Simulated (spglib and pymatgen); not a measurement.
**Na₂ReO₃: a form to analyse**

```yaml
crystal:
  lattice:
    - [5.54603, 0.00000, 0.00000]
    - [-2.77302, 4.80300, 0.00000]
    - [0.00000, 0.00000, 12.10054]
  atoms:
    - { symbol: Na, position: [0.66667, 0.33333, 0.25000] }
    - { symbol: Na, position: [0.33333, 0.66667, 0.75000] }
    - { symbol: Na, position: [0.66667, 0.33333, 0.75000] }
    - { symbol: Na, position: [0.33333, 0.66667, 0.25000] }
    - { symbol: Na, position: [0.66667, 0.33333, 0.00000] }
    - { symbol: Na, position: [0.33333, 0.66667, 0.00000] }
    - { symbol: Na, position: [0.33333, 0.66667, 0.50000] }
    - { symbol: Na, position: [0.66667, 0.33333, 0.50000] }
    - { symbol: Re, position: [0.00000, 0.00000, 0.15473] }
    - { symbol: Re, position: [0.00000, 0.00000, 0.84527] }
    - { symbol: Re, position: [0.00000, 0.00000, 0.65473] }
    - { symbol: Re, position: [0.00000, 0.00000, 0.34527] }
    - { symbol: O, position: [0.00000, 0.67785, 0.12353] }
    - { symbol: O, position: [0.00000, 0.32215, 0.87647] }
    - { symbol: O, position: [0.32215, 0.00000, 0.62353] }
    - { symbol: O, position: [0.67785, 0.00000, 0.37647] }
    - { symbol: O, position: [0.32215, 0.32215, 0.12353] }
    - { symbol: O, position: [0.67785, 0.67785, 0.87647] }
    - { symbol: O, position: [0.00000, 0.32215, 0.62353] }
    - { symbol: O, position: [0.00000, 0.67785, 0.37647] }
    - { symbol: O, position: [0.67785, 0.00000, 0.12353] }
    - { symbol: O, position: [0.32215, 0.00000, 0.87647] }
    - { symbol: O, position: [0.67785, 0.67785, 0.62353] }
    - { symbol: O, position: [0.32215, 0.32215, 0.37647] }
```

Compute the reciprocal basis b1, b2, b3 (a_i·b_j = 2π δ_ij).

rows in 1/Å:
```
1.1329  0.6541  0.0000
0.0000  1.3082  0.0000
0.0000  0.0000  0.5192
```

Zone volume 0.7696 Å⁻³.

Reduce the Γ-centred 6×6×2 Monkhorst–Pack mesh by symmetry and time reversal: how many points are left?

14 of 72.

Which high-symmetry points and path would a band plot use?

This is not unique; one that fits is the path of Hinuma et al. (seekpath, lattice type hP2): Γ–M, M–K, K–Γ, Γ–A, A–L, L–H, H–A, L–M, H–K.

```tsv
point	k1	k2	k3
Γ	0.0000	0.0000	0.0000
M	0.5000	0.0000	0.0000
K	0.3333	0.3333	0.0000
A	0.0000	0.0000	0.5000
L	0.5000	0.0000	0.5000
H	0.3333	0.3333	0.5000
```

Structure: Materials Project mp-1210286, relaxed with DFT. (spglib and pymatgen; tolerance 0.01 Å.)
